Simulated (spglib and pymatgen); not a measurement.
## Ba2CaGa2CuF14 in C2/c

Space group C2/c (No. 15); a = 13.780 Å, b = 5.333 Å, c = 14.702 Å, α = γ = 90.00°, β = 91.75°

```csv
atom,site,symmetry,x,y,z
Ba,8f,1,0.3087,0.0619,0.3799
Ca,4e,2,0.0000,0.0779,0.2500
Ga,8f,1,0.3804,0.0203,0.1241
Cu,4a,-1,0.0000,0.0000,0.0000
F,8f,1,0.0552,0.0608,0.6157
F,8f,1,0.1321,0.2298,0.4530
F,8f,1,0.4157,0.2050,0.0189
F,8f,1,0.3774,0.2930,0.2058
F,8f,1,0.0082,0.4315,0.1552
F,8f,1,0.1582,0.3001,0.2779
F,8f,1,0.2494,0.0773,0.0922
```

Do the factor-group analysis of the Γ-point phonons.

Point group 2/m, 40 atoms in the primitive cell, 120 modes. Γ = 28Ag + 29Bg + 31Au + 32Bu. Acoustic: Au + 2Bu. IR active: 30Au + 30Bu. Raman active: 28Ag + 29Bg. Silent: none. (Labels as in phonopy's character tables, standard setting.)

State what symmetry allows for the dielectric, piezoelectric and elastic tensors.


```
Quantity                                                                                                    Result
------------------------  ----------------------------------------------------------------------------------------
Point group                                                                                                    2/m
Centre of inversion                                                                                            yes
Chiral (Sohncke) group                                                                                          no
Spontaneous polarisation                                                                                 forbidden
Dielectric tensor                                                       4 independent; non-zero ε11, ε22, ε33, ε13
Piezoelectric tensor                                                                                      all zero
Elastic tensor            13 independent; non-zero C11, C12, C13, C15, C22, C23, C25, C33, C35, C44, C46, C55, C66
```

(Cartesian frame: b along y, a along x; Voigt indices.)

Structure: Materials Project mp-1214730, relaxed with DFT. By spglib and pymatgen, symprec 0.01 Å.
